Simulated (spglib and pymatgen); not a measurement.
Space group P6/mmm (No. 191); a = b = 4.8817 Å, c = 4.0679 Å, α = β = 90.00°, γ = 120.00°

```
atom  site  symmetry       x       y       z
----  ----  --------  ------  ------  ------
Ho      1a     6/mmm  0.0000  0.0000  0.0000
Co      3g       mmm  0.5000  0.5000  0.5000
Cu      2c      -6m2  0.3333  0.6667  0.0000
```

**Question.** What layers does a cut along (001) meet, and what is the surface unit cell?

**Answer.** Surface mesh 4.882 Å × 4.882 Å, angle 120.0°, area 20.64 Å². The stacking repeats (up to a lateral shift) every 4.068 Å. Layers (atoms within 0.1 Å grouped), per mesh:

```
layer  height (Å)   atoms  gap to next (Å)
-----  ----------  ------  ---------------
1            0.00     Co3             2.03
2            2.03  Cu2 Ho             2.03
```

Structure: Materials Project mp-1018723, relaxed with DFT. (spglib and pymatgen; tolerance 0.01 Å.)
